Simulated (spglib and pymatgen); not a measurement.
This cell was written in a non-standard basis with a shifted origin.

```yaml
crystal:
  lattice:
    - [-2.07754, 0.98369, -1.17997]
    - [-0.58293, 2.50130, 0.28263]
    - [5.59281, 0.40416, -3.85225]
  atoms:
    - { symbol: Cu, position: [0.05690, 0.28212, 0.90699] }
    - { symbol: Cu, position: [0.39929, 0.94879, 0.58271] }
    - { symbol: Zn, position: [0.72809, 0.61545, 0.24485] }
```

Q: What is the symmetry of this crystal? Give space group, standard cell and sites.

A: Trigonal, point group -3m, Pearson symbol hP3; the primitive cell holds 3 atoms. Sites, in one of the equivalent choices of origin:

Space group P-3m1 (No. 164); a = 2.5838 Å, b = 2.5838 Å, c = 6.2934 Å, α = 90.00°, β = 90.00°, γ = 120.00°

```
atom  site  symmetry       x       y       z
----  ----  --------  ------  ------  ------
Zn      1a      -3m.  0.0000  0.0000  0.0000
Cu      2d       3m.  0.6667  0.3333  0.3379
```

Structure: Materials Project mp-1215401, relaxed with DFT. By spglib and pymatgen, symprec 0.01 Å.
